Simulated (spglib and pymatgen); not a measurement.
**Rb(TeO3)2 structure problem**

A powder of Rb(TeO$_{3}$)$_{2}$ is cubic.

Simulated powder pattern, Cu Kα, λ = 1.54184 Å (kinematic, ideal powder, no thermal factors, no anomalous dispersion; the 18 strongest lines at most, above 1 %, up to 2θ = 90°):

| 2θ (°) | I/Imax (%) |
|---|---|
| 14.78 | 36 |
| 24.24 | 9.9 |
| 28.51 | 100 |
| 29.81 | 50 |
| 34.55 | 3.2 |
| 45.38 | 32 |
| 49.67 | 41 |
| 52.11 | 5.2 |
| 56.01 | 4.8 |
| 58.26 | 14 |
| 59.00 | 21 |
| 64.04 | 4.1 |
| 67.50 | 3.3 |
| 69.54 | 24 |
| 72.87 | 6.0 |
| 80.02 | 9.5 |
| 80.66 | 8.7 |
| 83.22 | 3.2 |

Question: Assign Miller indices and find the cell.

Answer: With 1/d² = (h² + k² + l²)/a², the values of sin²θ stand in the ratios 3 : 8 : 11 : 12 : 16 : 27 : 32 : 35 : 40 : 43 : 44 : 51 : 56 : 59 : 64 : 75 : 76 : 80. Centring F, a = 10.384 Å, b = 10.384 Å, c = 10.384 Å, α = 90.00°, β = 90.00°, γ = 90.00°. Lines: 14.78° (111), 24.24° (220), 28.51° (311), 29.81° (222), 34.55° (400), 45.38° (511)+(333), 49.67° (440), 52.11° (531), 56.01° (620), 58.26° (533), 59.00° (622), 64.04° (551)+(711), 67.50° (642), 69.54° (731)+(553), 72.87° (800), 80.02° (751)+(555), 80.66° (662), 83.22° (840). The structure behind the pattern has space group Fd-3m, origin choice 1 (No. 227); the lines alone need not fix it.

Coordinates from mp-38070 of the Materials Project (computed, not measured). (spglib and pymatgen; tolerance 0.01 Å.)
